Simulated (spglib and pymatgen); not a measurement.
Simulated powder pattern, Cu Kα1, λ = 1.54056 Å (kinematic, ideal powder, no thermal factors, no anomalous dispersion; the 14 strongest lines at most, above 1 %, up to 2θ = 90°):

```
2θ (°)  I/Imax (%)
------  ----------
14.42           55
27.82           22
29.08          100
33.70           30
44.24          7.5
48.40           45
50.78           10
57.47           41
60.28           10
62.34          7.4
67.65          6.6
70.87          6.2
78.37           16
80.81           14
```

**Question.** To which candidate does the pattern belong?
A) AgSbO3, Fd-3m, origin choice 1 (No. 227), a = b = c = 10.2814 Å, α = β = γ = 90.00°
B) KGaSb4, Pnma (No. 62), a = 10.5025 Å, b = 4.2428 Å, c = 17.9941 Å, α = β = γ = 90.00°
C) SbHO3, Fdd2 (No. 43), a = 9.9260 Å, b = 10.6229 Å, c = 10.6054 Å, α = β = γ = 90.00°
D) KSbO3, Fd-3m, origin choice 1 (No. 227), a = b = c = 10.6287 Å, α = β = γ = 90.00°

**Answer.** D, KSbO3, Fd-3m, origin choice 1 (No. 227), a = b = c = 10.6287 Å, α = β = γ = 90.00°

Other candidates: KGaSb4, DFT-relaxed, Materials Project mp-29374; AgSbO3, DFT-relaxed, Materials Project mp-540872; SbHO3, DFT-relaxed, Materials Project mp-626218.

Coordinates from mp-16293 of the Materials Project (computed, not measured). Worked out with spglib and pymatgen to 0.01 Å.
